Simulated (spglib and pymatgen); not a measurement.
Space group P4/mbm (No. 127); a = b = 9.4496 Å, c = 3.0260 Å, α = β = γ = 90.00°

| atom | site | symmetry | x | y | z |
|---|---|---|---|---|---|
| Sc | 4g | m.2m | 0.1756 | 0.3244 | 0.0000 |
| Al | 2a | 4/m.. | 0.0000 | 0.0000 | 0.0000 |
| B | 4g | m.2m | 0.3750 | 0.1250 | 0.0000 |
| Ir | 8j | m.. | 0.2155 | 0.0704 | 0.5000 |
| Ir | 2c | m.mm | 0.0000 | 0.5000 | 0.5000 |

Task: What layers does a cut along (110) meet, and what is the surface unit cell?

Result: Surface mesh 3.026 Å × 13.364 Å, angle 90.0°, area 40.44 Å². The stacking repeats (up to a lateral shift) every 6.682 Å. Layers (atoms within 0.1 Å grouped), per mesh:

```
layer  height (Å)       atoms  gap to next (Å)
-----  ----------  ----------  ---------------
1            0.00         Ir2             0.24
2            0.24           B             0.69
3            0.93      Sc Ir2             0.98
4            1.91         Al2             0.98
5            2.89      Ir2 Sc             0.69
6            3.58           B             0.24
7            3.82         Ir2             1.43
8            5.25  B2 Sc2 Ir2             1.43
```

The structure is the DFT-relaxed one (GGA, GGA+U or r2SCAN) of Materials Project entry mp-1209025. Worked out with spglib and pymatgen to 0.01 Å.
